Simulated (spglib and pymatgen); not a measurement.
Consider the following.

```
CELL_PARAMETERS angstrom
      0.00000     5.78244     5.78244
      5.78244     0.00000     5.78244
      5.78244     5.78244     0.00000
ATOMIC_POSITIONS crystal
  Nb 0.55763 0.55763 0.94237
  Nb 0.30763 0.30763 0.69237
  Nb 0.94237 0.94237 0.55763
  Nb 0.69237 0.69237 0.30763
  Nb 0.94237 0.55763 0.55763
  Nb 0.69237 0.30763 0.30763
  Nb 0.55763 0.94237 0.94237
  Nb 0.30763 0.69237 0.69237
  Nb 0.55763 0.94237 0.55763
  Nb 0.30763 0.69237 0.30763
  Nb 0.94237 0.55763 0.94237
  Nb 0.69237 0.30763 0.69237
  Cr 0.12500 0.12500 0.62500
  Cr 0.12500 0.62500 0.12500
  Cr 0.12500 0.12500 0.12500
  Cr 0.62500 0.12500 0.12500
  Cr 0.23542 0.92153 0.92153
  Cr 0.32847 0.32847 0.01458
  Cr 0.92153 0.23542 0.92153
  Cr 0.32847 0.32847 0.32847
  Cr 0.92153 0.92153 0.92153
  Cr 0.32847 0.01458 0.32847
  Cr 0.92153 0.92153 0.23542
  Cr 0.01458 0.32847 0.32847
  C  0.62500 0.62500 0.12500
  C  0.62500 0.12500 0.62500
  C  0.62500 0.62500 0.62500
  C  0.12500 0.62500 0.62500
```

Question: Determine the space group and list the independent atoms.

Answer: Cubic, point group m-3m, Pearson symbol cF112; the primitive cell holds 28 atoms. Sites, in one of the equivalent choices of origin:

Space group Fd-3m, origin choice 1 (No. 227); a = b = c = 11.5649 Å, α = β = γ = 90.00°

```tsv
atom	site	symmetry	x	y	z
Nb	48f	2.mm	0.0000	0.0000	0.1924
Cr	16d	.-3m	0.6250	0.6250	0.6250
Cr	32e	.3m	0.4215	0.4215	0.4215
C	16c	.-3m	0.1250	0.1250	0.1250
```

Coordinates from mp-17768 of the Materials Project (computed, not measured). Analysis: spglib and pymatgen, 0.01 Å.
